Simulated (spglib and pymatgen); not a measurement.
Film: Nb3Rh, Pm-3n (No. 223), a = b = c = 5.1715 Å, α = β = γ = 90.00°.

Substrate: Si, Fd-3m, origin choice 1 (No. 227), a = b = c = 5.4437 Å, α = β = γ = 90.00°; face (110).

Q: How well do low-index faces of Nb3Rh match Si (110)? Give a small common cell within about 3 % in length and 1 % in angle.

A: One answer among several that fit: lattice matching after Zur and McGill, cells up to 250 Å², about 3 % in length and 1 % in angle, strain as put on the film; geometry alone, chemistry at the interface ignored.

```csv
film face,film meshes,substrate meshes,area (Å²),side 1 (Å),side 2 (Å),angle (°),strain 1 (%),strain 2 (%)
(001),none,–,–,–,–,–,–,–
(110),6,11,230.5,12.77,18.05,90.0,+0.8,+0.8
(111),none,–,–,–,–,–,–,–
(211),none,–,–,–,–,–,–,–
```

Si: Coordinates from mp-149 of the Materials Project (computed, not measured).

Coordinates from mp-1545 of the Materials Project (computed, not measured). Worked out with spglib and pymatgen to 0.01 Å.
